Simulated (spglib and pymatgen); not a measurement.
**Ba(P2Pd)2 structure problem**

```cif
data_Ba2P8Pd4
_chemical_formula_sum 'Ba2 P8 Pd4'
_space_group_name_H-M_alt 'I4/mmm'
_space_group_IT_number 139
_space_group_name_Hall '-I 4 2'
_cell_length_a 6.84382
_cell_length_b 6.84382
_cell_length_c 5.97379
_cell_angle_alpha 90.000
_cell_angle_beta 90.000
_cell_angle_gamma 90.000
loop_
_atom_site_label
_atom_site_type_symbol
_atom_site_symmetry_multiplicity
_atom_site_Wyckoff_symbol
_atom_site_fract_x
_atom_site_fract_y
_atom_site_fract_z
_atom_site_occupancy
Ba1 Ba 2 a 0.00000 0.00000 0.00000 1
P1 P 8 j 0.00000 0.22619 0.50000 1
Pd1 Pd 4 d 0.00000 0.50000 0.25000 1
```

Q: Which lines does a powder of this crystal give with Ag Kα radiation (λ = 0.560885 Å)?

A: Simulated powder pattern, Ag Kα, λ = 0.560885 Å (kinematic, ideal powder, no thermal factors, no anomalous dispersion; the 30 strongest lines at most, above 1 %, up to 2θ = 30°):

```json
[
 {"2θ (°)": "6.64", "I/Imax (%)": "8.6", "hkl": "(110)"},
 {"2θ (°)": "7.15", "I/Imax (%)": "8.8", "hkl": "(101)"},
 {"2θ (°)": "9.40", "I/Imax (%)": "98", "hkl": "(200)"},
 {"2θ (°)": "11.82", "I/Imax (%)": "57", "hkl": "(211)"},
 {"2θ (°)": "12.67", "I/Imax (%)": "100", "hkl": "(112)"},
 {"2θ (°)": "13.31", "I/Imax (%)": "18", "hkl": "(220)"},
 {"2θ (°)": "14.32", "I/Imax (%)": "3.8", "hkl": "(202)"},
 {"2θ (°)": "14.89", "I/Imax (%)": "5.1", "hkl": "(310)"},
 {"2θ (°)": "15.12", "I/Imax (%)": "4.4", "hkl": "(301)"},
 {"2θ (°)": "17.16", "I/Imax (%)": "13", "hkl": "(222)"},
 {"2θ (°)": "17.84", "I/Imax (%)": "26", "hkl": "(321)"},
 {"2θ (°)": "18.42", "I/Imax (%)": "58", "hkl": "(312)"},
 {"2θ (°)": "18.87", "I/Imax (%)": "25", "hkl": "(400)"},
 {"2θ (°)": "19.35", "I/Imax (%)": "15", "hkl": "(213)"},
 {"2θ (°)": "20.20", "I/Imax (%)": "2.2", "hkl": "(411)"},
 {"2θ (°)": "21.12", "I/Imax (%)": "20", "hkl": "(420)"},
 {"2θ (°)": "21.65", "I/Imax (%)": "8.8", "hkl": "(004)"},
 {"2θ (°)": "22.79", "I/Imax (%)": "12", "hkl": "(332)"},
 {"2θ (°)": "23.56", "I/Imax (%)": "12", "hkl": "(323)"},
 {"2θ (°)": "23.65", "I/Imax (%)": "15", "hkl": "(204)"},
 {"2θ (°)": "24.27", "I/Imax (%)": "2.9", "hkl": "(431)+(501)"},
 {"2θ (°)": "25.50", "I/Imax (%)": "5.3", "hkl": "(224)"},
 {"2θ (°)": "26.08", "I/Imax (%)": "4.1", "hkl": "(521)"},
 {"2θ (°)": "26.48", "I/Imax (%)": "27", "hkl": "(512)"},
 {"2θ (°)": "26.81", "I/Imax (%)": "8.2", "hkl": "(440)"},
 {"2θ (°)": "28.47", "I/Imax (%)": "4.7", "hkl": "(600)"},
 {"2θ (°)": "28.87", "I/Imax (%)": "14", "hkl": "(404)"},
 {"2θ (°)": "29.19", "I/Imax (%)": "4.2", "hkl": "(215)"},
 {"2θ (°)": "29.39", "I/Imax (%)": "3.3", "hkl": "(611)"},
 {"2θ (°)": "29.75", "I/Imax (%)": "15", "hkl": "(532)"}
]
```

Coordinates from mp-28895 of the Materials Project (computed, not measured). Worked out with spglib and pymatgen to 0.01 Å.
